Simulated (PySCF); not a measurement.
Gas-phase reaction: InH₂Cl + H₂ → InH₃ + HCl

Method: PySCF energies (xtb for GFN2) plus ideal-gas RRHO corrections (1 bar). † marks an energy on the PBE0/def2-TZVP geometry and frequencies; other levels use their own. CCSD(T) freezes the core. All species are closed-shell singlets. In: scalar-relativistic def2 core potential, no spin-orbit coupling. InH₂Cl, InH₃: computed as isolated molecules; such fragments, hydroxides, amides, oligomers or adducts are transient or little studied in the gas. CCSD(T) isn't extrapolated to the basis-set limit; its ΔH°(298 K) is 104.8 kJ in def2-SVP and 109.4 kJ in def2-TZVPP. The harmonic model lacks anharmonicity and excited electronic states, which grow with temperature; levels with a mode under 35 cm⁻¹ are left out.

```
level                ΔE electronic, kJ  ΔH°(298 K), kJ  ΔS°(298 K), J/K  ΔG°(2000 K), kJ
-------------------  -----------------  --------------  ---------------  ---------------
CCSD(T)/def2-TZVPP†                109             109                9              103
GFN2-xTB                           127             127                7              124
HF/def2-TZVP†                      113             113                9              106
r2SCAN/def2-TZVP†                  122             122                9              115
ωB97M-V/def2-TZVP†                 114             114                9              107
```
ΔH° is lowest at CCSD(T)/def2-TZVPP† and highest at GFN2-xTB. No reference value is set beside these.
